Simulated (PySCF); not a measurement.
Precursor series Cd N(CH3)2-Br. Gas-phase values, no solvent. One relaxed conformer stands for each flexible species; it need not be the lowest.

The HOMO–LUMO gap from two functionals at the same geometries (TPSS-D3(BJ)/def2-SVP), both in PySCF: PBE-D3(BJ)/def2-TZVP and B3LYP-D3(BJ)/def2-TZVP. B3LYP has the VWN-RPA correlation part, as in Gaussian. 

```
species                                            PBE-D3(BJ)/def2-TZVP (eV)
-------------------------------------------------  -------------------------
0 of 2 N(CH3)2 replaced by Br ([Cd(N(CH3)2)2])                          2.83
1 of 2 N(CH3)2 replaced by Br ([Cd(N(CH3)2)(Br)])                       2.49
2 of 2 N(CH3)2 replaced by Br ([Cd(Br)2])                               3.90
```

What does B3LYP-D3(BJ)/def2-TZVP give for each?


- 0 of 2 N(CH3)2 replaced by Br ([Cd(N(CH3)2)2]): 4.40
- 1 of 2 N(CH3)2 replaced by Br ([Cd(N(CH3)2)(Br)]): 4.05
- 2 of 2 N(CH3)2 replaced by Br ([Cd(Br)2]): 5.42
Over these rows, drawn at random from the members with no instability flagged (it was tested for open shells, ions and some series alone), PBE minus B3LYP-D3(BJ): mean -1.55 eV, from -1.58 eV to -1.51 eV.
